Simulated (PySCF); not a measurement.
Gas-phase reaction: GeS + 2 SF = GeF2 + 3 S

Energies from PySCF, thermal terms from the rigid-rotor harmonic-oscillator model, ideal gas at 1 bar. † marks an energy on the PBE0/def2-TZVP geometry and frequencies. MP2 and CCSD(T) freeze the core. Open shells (unrestricted): SF (multiplicity 2, electronic degeneracy 4), S (multiplicity 3, electronic degeneracy 9); the rest are closed-shell singlets. Spin-orbit splitting is ignored; it lowers the true energy and changes the entropy of SF, S. B3LYP is the form with VWN-RPA correlation. Ge: all electrons, no relativistic terms. MP2 isn't extrapolated to the basis-set limit; its ΔH°(298 K) is 67.7 kJ in def2-SVP and 146.9 kJ in def2-TZVPP. CCSD(T) isn't extrapolated to the basis-set limit; its ΔH°(298 K) is 71.7 kJ in def2-SVP and 138.5 kJ in def2-TZVPP. The harmonic model lacks anharmonicity and excited electronic states, which grow with temperature; levels with a mode under 35 cm⁻¹ are left out.

ΔH° and ΔS° at 298 K: B3LYP/def2-TZVP† 187 kJ, 91 J/K; CCSD(T)/def2-TZVPP† 138 kJ, 91 J/K; MP2/def2-TZVPP† 147 kJ, 91 J/K.

Problem. With the heat capacities included, give log10 K (1 bar) at 600, 1000, 1400, 1600, 1800 K from B3LYP/def2-TZVP†, CCSD(T)/def2-TZVPP†, MP2/def2-TZVPP†.

Solution. 
```csv
T (K),B3LYP/def2-TZVP†,CCSD(T)/def2-TZVPP†,MP2/def2-TZVPP†
600,-11.4,-7.1,-7.9
1000,-4.7,-2.1,-2.6
1400,-1.7,0.1,-0.2
1600,-0.8,0.8,0.5
1800,-0.1,1.3,1.1
```
